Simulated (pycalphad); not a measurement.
**Effect of Ti content in W-Ti**

Computed with pycalphad from the COST 507 light-alloy database (1999), at 1 atm. The data set is of 1999 and partly superseded. Amounts are mole fractions of atoms. Diffusion is slow at the low end, where real alloys seldom reach equilibrium.

```json
[
 {"alloy": "W-10.55Ti (at.%)", "liquidus (K)": "3546", "first solid": "BCC_A2", "solidus (K)": "3116", "phases at 1550 K": "BCC_A2 1.00"},
 {"alloy": "W-15.83Ti (at.%)", "liquidus (K)": "3483", "first solid": "BCC_A2", "solidus (K)": "2861", "phases at 1550 K": "BCC_A2 1.00"},
 {"alloy": "W-21.1Ti (at.%)", "liquidus (K)": "3426", "first solid": "BCC_A2", "solidus (K)": "2676", "phases at 1550 K": "BCC_A2 1.00"},
 {"alloy": "W-42.2Ti (at.%)", "liquidus (K)": "3225", "first solid": "BCC_A2", "solidus (K)": "2359", "phases at 1550 K": "BCC_A2 1.00"},
 {"alloy": "W-63.3Ti (at.%)", "liquidus (K)": "2984", "first solid": "BCC_A2", "solidus (K)": "2262", "phases at 1550 K": "BCC_A2 1.00"},
 {"alloy": "W-84.4Ti (at.%)", "liquidus (K)": "…", "first solid": "BCC_A2", "solidus (K)": "…", "phases at 1550 K": "BCC_A2 1.00"}
]
```

Problem. What belongs in the gaps?

Solution. 
- W-84.4Ti (at.%), liquidus (K): 2540
- W-84.4Ti (at.%), solidus (K): 2122

BCC_A2 is bcc.
